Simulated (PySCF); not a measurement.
C₂H₄ClFSi₂. Atoms are numbered in the order given.

```xyz
10

F      2.2902     0.7047     0.7748
Si     1.4063    -0.1536    -0.2926
Cl     1.4688    -2.1377     0.2661
C     -0.3198     0.4297    -0.2319
C     -1.4903     0.8284    -0.2161
Si    -3.2372     1.4189    -0.1820
H      2.0122     0.0112    -1.6428
H     -4.0410     0.6192    -1.1657
H     -3.2710     2.8719    -0.5572
H     -3.7896     1.2341     1.2012
```

Geometry optimised at PBE-D3(BJ)/def2-SVP. The structure was generated by enumeration; whether it is a known compound was not checked.

All values below come from PBE/pcSseg-1 (PySCF).

GIAO shieldings, no solvent; atoms alike by connectivity are averaged. δ = σ(ref) − σ: ¹⁹F against CFCl3 (σ = 133.6 ppm); ²⁹Si against TMS (σ = 335.4 ppm); ³⁵Cl against HCl (σ = 936.5 ppm); ¹³C against TMS (σ = 182.0 ppm); ¹H against TMS (σ = 31.49 ppm), references at their B3LYP-D3(BJ)/def2-TZVP geometries, non-relativistic (without spin–orbit terms, shifts of atoms bonded to Cl or Br come out too high).

Computed chemical shifts:
| nucleus | atoms | count | δ (ppm) |
|---|---|---|---|
| ¹⁹F | F1 | 1 | -165.8 |
| ²⁹Si | Si2 | 1 | -25.9 |
| ²⁹Si | Si6 | 1 | -97.9 |
| ³⁵Cl | Cl3 | 1 | 107.9 |
| ¹³C | C4 | 1 | 117.6 |
| ¹³C | C5 | 1 | 114.6 |
| ¹H | H7 | 1 | 5.95 |
| ¹H | H8, H9, H10 | 3 | 4.76 |
